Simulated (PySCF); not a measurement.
AlF, singlet, at a GFN2-xTB geometry (such geometries of metal compounds can be far from the true shape). Base run: PBE/aug-cc-pVDZ in PySCF.

The PySCF input:
```python
from pyscf import gto, scf, dft, solvent

mol = gto.Mole()
mol.atom = '''
    Al   -0.00000000   -0.00000000   -0.67649724
    F     0.00000000    0.00000000    0.97716268
'''
mol.basis = 'aug-cc-pvdz'
mol.verbose = 4
mol.build()

mf = dft.RKS(mol)
mf.xc = 'pbe'
mf.kernel()
```

Variants of this job, named by their change:

| change | ΔE vs base (kJ/mol) | dipole (D) | HOMO-LUMO gap (eV) |
|---|---|---|---|
| base | 0.00 | 1.38 | 4.13 |
| model = IEF-PCM; solvent = chloroform | -11.17 | 1.62 | 4.17 |
| model = IEF-PCM; solvent = 2-propanol | ___ | ___ | ___ |
| model = IEF-PCM; solvent = tetrahydrofuran | -12.75 | 1.65 | 4.18 |
| model = IEF-PCM; solvent = tetrahydrofuran; vdw_scale = 1.4 | -6.48 | 1.57 | 4.17 |
| model = IEF-PCM; solvent = tetrahydrofuran; lebedev_order = 11 | -12.81 | 1.65 | 4.17 |
| model = ddCOSMO; solvent = tetrahydrofuran | ___ | 1.63 | 4.18 |
| model = SS(V)PE; solvent = tetrahydrofuran | -12.76 | 1.65 | 4.18 |
| model = COSMO; solvent = tetrahydrofuran | -12.52 | 1.63 | 4.18 |
| model = IEF-PCM; solvent = tetrahydrofuran; r_probe = 0.5 | ___ | ___ | ___ |
| model = IEF-PCM; solvent = tetrahydrofuran; vdw_scale = 1.0 | -30.6 | 1.78 | 4.15 |
| model = IEF-PCM; solvent = tetrahydrofuran; lebedev_order = 41 | -12.74 | 1.65 | 4.18 |

**Question.** What belongs in the gaps?

**Answer.** 
- model = IEF-PCM; solvent = 2-propanol, ΔE vs base (kJ/mol): -14.59
- model = IEF-PCM; solvent = 2-propanol, dipole (D): 1.68
- model = IEF-PCM; solvent = 2-propanol, HOMO-LUMO gap (eV): 4.19
- model = ddCOSMO; solvent = tetrahydrofuran, ΔE vs base (kJ/mol): -8.97
- model = IEF-PCM; solvent = tetrahydrofuran; r_probe = 0.5, ΔE vs base (kJ/mol): -4.92
- model = IEF-PCM; solvent = tetrahydrofuran; r_probe = 0.5, dipole (D): 1.54
- model = IEF-PCM; solvent = tetrahydrofuran; r_probe = 0.5, HOMO-LUMO gap (eV): 4.16

The base is the gas phase, so ΔE is the electrostatic part of solvation at a fixed geometry, without cavity and dispersion terms.
